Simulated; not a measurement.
**Unnamed-code run on SiRu (I4_1md, 4 atoms in the cell): self-consistent single point**

Level of theory: PBE (plane waves, PAW; the unnamed code).

Input:

Input for the unnamed code:
```yaml
crystal:
  lattice:
    - [-1.615622, 1.615622, 5.469699]
    - [1.615622, -1.615622, 5.469699]
    - [1.615622, 1.615622, -5.469699]
  atoms:
    - { symbol: Ru, position: [0.750000, 0.750000, 0.000000] }
    - { symbol: Ru, position: [0.500000, 0.000000, 0.500000] }
    - { symbol: Si, position: [0.166000, 0.166000, 0.000000] }
    - { symbol: Si, position: [0.916000, 0.416000, 0.500000] }
kpoints:
  mp_grid: { grid: [14, 14, 14] }
hamiltonian:
  xc: pbe
  pseudopotentials: { kind: paw }
scf:
  occupations: { method: fermi_dirac, width: 0.1 }
output:
  forces: true
  eigenvalues: true
  stress: true
```

Output, abridged:

```
WARN basis.ecutwfc = 420 eV, the default
WARN dft: RAYON_NUM_THREADS=1 ignored (pool sized by the plan → 1); use --threads N
basis.fft_grid_basis auto: the FFT boxes are laid along the combinations [[1, 0, 1], [0, 1, 1], [0, 0, 1]] of the cell's own vectors, 3.231, 3.231 and 5.928 Å …
Pseudopotentials: kind: paw
Pseudopotential: Ru, paw, valence charge 16
Pseudopotential: Si, paw, valence charge 4
Crystal: 4 atoms, lattice volume = 57.109 Å³
Basis set: ecut = 420 eV, 1135 PW (Γ), FFT grids on a1+a3, a2+a3, a3, exchange–correlation on 48×48×80 points (8 copies of the dense FFT grid, shifted against one another)
Bands: 24, of which v1, the nominal top of the filled ones, is band 20 counted from 1 (19 counted from 0)
Symmetry: 8 space group operations
Space group: I41md (ITA 109), of the structure as read, at distance tolerance 3.9e-5 Å
k-points: 244 of 2744 (time reversal used)
Initial density: superposition of atomic densities (neutral atoms: chi_scale 0, normalization atom), corrected by the library's trained network
Initial wavefunctions: pseudopotential atomic-orbital guess
Eigensolver: davidson
Functional: x = pbe(κ = 0.804, μ = 0.2195149727645171), c = pbe(β = 0.06672455060314922)
SCF iter   1: F=—  HF=-13030.910589 eV  |F-HF|=—  |Δ(HF+E_count)|=         —  Δρ=7.97e-3  dr2=2.67e-2  ethr=1.77e-3  ⟨swp⟩=5.1  Hψ=25266  notcnv=0
all-band conjugate gradients solve this SCF's bands
preconditioner: auto → Kerker (q_TF=auto, 2.571 Å⁻¹)
SCF iter   2: F=—  HF=-13030.908784 eV  |F-HF|=—  |Δ(HF+E_count)|=   1.80e-3  Δρ=4.13e-3  dr2=6.58e-3  ethr=6.66e-5  ⟨swp⟩=1.0  Hψ=7810  notcnv=0
SCF iter   3: F=—  HF=-13030.908487 eV  |F-HF|=—  |Δ(HF+E_count)|=   2.97e-4  Δρ=6.73e-4  dr2=1.95e-4  ethr=1.65e-5  ⟨swp⟩=2.1  Hψ=8531  notcnv=0
SCF iter   4: F=—  HF=-13030.908477 eV  |F-HF|=—  |Δ(HF+E_count)|=   9.58e-6  Δρ=1.15e-4  dr2=9.93e-6  ethr=4.87e-7  ⟨swp⟩=2.3  Hψ=10238  notcnv=0
SCF iter   5: F=—  HF=-13030.908479 eV  |F-HF|=—  |Δ(HF+E_count)|=   1.75e-6  Δρ=3.75e-5  dr2=7.81e-7  ethr=2.48e-8  ⟨swp⟩=2.0  Hψ=8913  notcnv=0
SCF iter   6: F=-13030.908479 eV  HF=-13030.908479 eV  |F-HF|=2.14e-8  |Δ(HF+E_count)|=   5.44e-8  Δρ=1.19e-5  dr2=5.12e-8  ethr=2.50e-10  ⟨swp⟩=5.8  Hψ=26128  notcnv=0
SCF 1 converged in 6 iterations: F = -13030.908479 eV  dr2 = 5.12e-8
SCF converged after 6 iterations
Free energy (F): -13030.908479 eV
Harris-Foulkes:  -13030.908479 eV  (|F-HF|=2.14e-8)
Internal energy: -13030.827286 eV  (E = F + TS)
E sigma→0 (E₀):  -13030.867882 eV
Entropy (-TS):   -0.081193 eV (-20.298 meV/atom)
Fermi energy:    16.246599 eV
--- Per-component energies (eV) ---
  E_band       = -248.038051
  E_kinetic    = 1118.795947
  E_local      = -3628.858633  (includes V_loc(G=0)·N_el)
  E_nonlocal   = 739.422294
  E_hartree    = 1274.490318
  E_xc         = -494.230953
  E_vxc        = -575.666200  (∫ρ·V_xc dr)
  E_paw        = -7948.554133  (= ΣΔE_a)
  E_vpaw       = -450.699918  (= ΣTr[D̂ρ^β])
  E_aug_tail   = -0.000348  (compensation charges beyond the density's cutoff)
  E_ewald      = -4091.891777
  E_smearing   = -0.081193  (= −TS)
  E_closure    = -0.000000  (closes the sum)
  Σ components = -13030.908479   (vs F -13030.908479, Δ=0.00e0)
--- Forces (eV/Å), atoms counted from 1 ---
  atom   1  Ru    -0.00000000     0.00000000     0.09480239
  atom   2  Ru     0.00000000     0.00000000     0.09480239
  atom   3  Si     0.00000000     0.00000000    -0.09477909
  atom   4  Si     0.00000000    -0.00000000    -0.09477909
  max |Σ_I F_I| component: 4.66e-5 eV/Å
--- Stress (GPa, compression-positive) ---
       -7.137464       0.000000       0.000000
        0.000000      -7.137464      -0.000000
       -0.000000      -0.000000       2.057999
  P = ⅓ Tr σ = -4.0723 GPa (-40.723 kbar)
  The stress holds the Pulay correction. Without it, at fixed plane waves, as pw.x and ABINIT print it: P = -4.1236 GPa
--- Band table (eV; the first three rows and the last of 244) ---
  k-point 0: bands = ["-56.2927", "-56.2790", "-26.4382", "-26.4382", "-26.3094", "-26.2984", "-26.2984", "-26.1507", "4.4579", "7.8952", "9.9912", "12.1214", "12.6149", "13.1641", "13.5305", "13.5305", "14.2169", "14.2169", "14.5911", "15.1061", [...]
  k-point 1: bands = ["-56.2920", "-56.2787", "-26.4430", "-26.4429", "-26.3091", "-26.3029", "-26.2995", "-26.1515", "4.6141", "7.9889", "10.0156", "12.1039", "12.6523", "13.0852", "13.4929", "13.5685", "14.1349", "14.2026", "14.4908", "14.9860", [...]
  k-point 2: bands = ["-56.2899", "-56.2777", "-26.4564", "-26.4558", "-26.3175", "-26.3151", "-26.2930", "-26.1541", "5.0675", "8.2131", "10.1711", "11.9898", "12.7307", "12.8432", "12.9905", "13.7071", "13.9706", "14.0776", "14.7143", "14.7899", [...]
  k-point 243: bands = ["-56.2859", "-56.2859", "-26.4396", "-26.4396", "-26.2970", "-26.2970", "-26.2305", "-26.2305", "5.6718", "5.6718", "12.0246", "12.0246", "12.3440", "12.3440", "12.9053", "12.9053", "14.8393", "14.8393", "15.6584", "15.6584", [...]
```

The run converged in 6 iterations.

The starting cell was generated: these elements placed on a structure prototype, without a prior relaxation; it need not be a known phase or ordering of this composition. Spin polarisation is off. With a pressure of about -4 GPa the cell is away from its equilibrium volume at this level. The unnamed code's pressure includes its estimate of the finite-basis (Pulay) stress.
